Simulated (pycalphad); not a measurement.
## Phase fractions of Ta-9.042Al (wt.%)

All values are pycalphad results on the COST 507 light-alloy database (1999) (1 atm), not direct measurements. The database dates from 1999; later assessments differ in places, in temperatures and in the compounds included. Phase fractions are per mole of atoms. Diffusion is slow at the low end, where real alloys seldom reach equilibrium.

| T (°C) | LIQUID | SIGMA | AL3TA2_L |
|---|---|---|---|
| 1977 | 1.000 | - | - |
| 1877 | 0.805 | 0.195 | - |
| 1777 | 0.552 | 0.448 | - |
| 1677 | 0.280 | 0.720 | - |
| 1577 | - | 1.000 | - |
| 477 | - | 1.000 | - |
| 377 | - | 0.985 | 0.015 |
| 277 | - | 0.970 | 0.030 |

Database names, with the compositions (at.%) that they take in these runs: SIGMA: Ta 60-70 Al 30-40; AL3TA2_L: Al 60 Ta 40.
